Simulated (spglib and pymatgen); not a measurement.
## Sr2GaCuSO3: a form to analyse

The cell below is in an arbitrary setting: basis, origin, orientation and order of atoms are not standard.

```yaml
crystal:
  lattice:
    - [-3.90318, -3.90318, -15.83844]
    - [0.00000, 3.90318, 0.00000]
    - [3.90318, 0.00000, 0.00000]
  atoms:
    - { symbol: Cu, position: [0.64888, 0.74095, 0.05705] }
    - { symbol: Cu, position: [0.64888, 0.24095, 0.55705] }
    - { symbol: Ga, position: [0.33763, 0.42970, 0.24580] }
    - { symbol: Ga, position: [0.96013, 0.55220, 0.36830] }
    - { symbol: O, position: [0.08000, 0.67207, 0.48817] }
    - { symbol: O, position: [0.93613, 0.52820, 0.84430] }
    - { symbol: O, position: [0.93613, 0.02820, 0.34430] }
    - { symbol: O, position: [0.21776, 0.30983, 0.12593] }
    - { symbol: O, position: [0.36163, 0.95370, 0.26980] }
    - { symbol: O, position: [0.36163, 0.45370, 0.76980] }
    - { symbol: S, position: [0.55921, 0.65128, 0.46738] }
    - { symbol: S, position: [0.73855, 0.33062, 0.14672] }
    - { symbol: Sr, position: [0.23569, 0.82776, 0.64386] }
    - { symbol: Sr, position: [0.06207, 0.15414, 0.97024] }
    - { symbol: Sr, position: [0.46563, 0.05770, 0.87380] }
    - { symbol: Sr, position: [0.83213, 0.92420, 0.74030] }
```

Find the space group, the conventional cell and the occupied Wyckoff positions.

Tetragonal, point group 4/mmm, Pearson symbol tP16; the primitive cell holds 16 atoms. Sites, in one of the equivalent choices of origin:

Space group P4/nmm, origin choice 1 (No. 129); a = b = 3.9032 Å, c = 15.8384 Å, α = β = γ = 90.00°

```json
[
 {"atom": "Sr", "site": "2c", "symmetry": "4mm", "x": "0.0000", "y": "0.5000", "z": "0.1832"},
 {"atom": "Sr", "site": "2c", "symmetry": "4mm", "x": "0.0000", "y": "0.5000", "z": "0.4132"},
 {"atom": "Ga", "site": "2c", "symmetry": "4mm", "x": "0.5000", "y": "0.0000", "z": "0.3112"},
 {"atom": "Cu", "site": "2a", "symmetry": "-4m2", "x": "0.0000", "y": "0.0000", "z": "0.0000"},
 {"atom": "S", "site": "2c", "symmetry": "4mm", "x": "0.5000", "y": "0.0000", "z": "0.0897"},
 {"atom": "O", "site": "2c", "symmetry": "4mm", "x": "0.5000", "y": "0.0000", "z": "0.4311"},
 {"atom": "O", "site": "4f", "symmetry": "2mm.", "x": "0.0000", "y": "0.0000", "z": "0.2872"}
]
```

The structure is the DFT-relaxed one (GGA, GGA+U or r2SCAN) of Materials Project entry mp-9425. Worked out with spglib and pymatgen to 0.01 Å.
